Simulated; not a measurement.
Space group P6₃/mmc (No. 194); a = 4.5133 Å, b = 4.5133 Å, c = 5.3716 Å, α = 90.00°, β = 90.00°, γ = 120.00°

| atom | site | symmetry | x | y | z |
|---|---|---|---|---|---|
| Ge | 2c | -6m2 | 0.3333 | 0.6667 | 0.2500 |
| Ti | 2a | -3m. | 0.0000 | 0.0000 | 0.0000 |
| Ti | 2d | -6m2 | 0.6667 | 0.3333 | 0.2500 |

Problem. Which lines does a powder of this crystal give with Mo Kα radiation (λ = 0.71073 Å)?

Solution. Simulated powder pattern, Mo Kα, λ = 0.71073 Å (kinematic, ideal powder, no thermal factors, no anomalous dispersion; the 30 strongest lines at most, above 1 %, up to 2θ = 45°):

```csv
2θ (°),I/Imax (%),hkl
10.43,2.5,(1 0 -1 0)
12.91,9.3,(1 0 -1 1)
15.21,11,(0002)
18.12,100,(1 1 -2 0)
18.48,77,(1 0 -1 2)
22.31,2.6,(2 0 -2 1)
23.74,19,(1 1 -2 2)
25.22,1.9,(1 0 -1 3)
25.99,27,(2 0 -2 2)
28.89,2.7,(2 1 -3 1)
30.69,6.5,(0004)
31.23,1.1,(2 0 -2 3)
31.66,18,(3 0 -3 0)
31.87,28,(2 1 -3 2)
35.29,5.3,(3 0 -3 2)
35.87,23,(1 1 -2 4)
36.34,1.4,(2 1 -3 3)
36.72,10,(2 2 -4 0)
39.07,1.0,(3 1 -4 1)
39.95,3.4,(2 2 -4 2)
41.40,11,(3 1 -4 2)
44.67,10,(3 0 -3 4)
```

The structure was relaxed: PBE, not spin-polarised, no dispersion term. This is a model phase: the elements were set into a structure type, and it need not exist. Analysis: spglib and pymatgen, 0.01 Å.
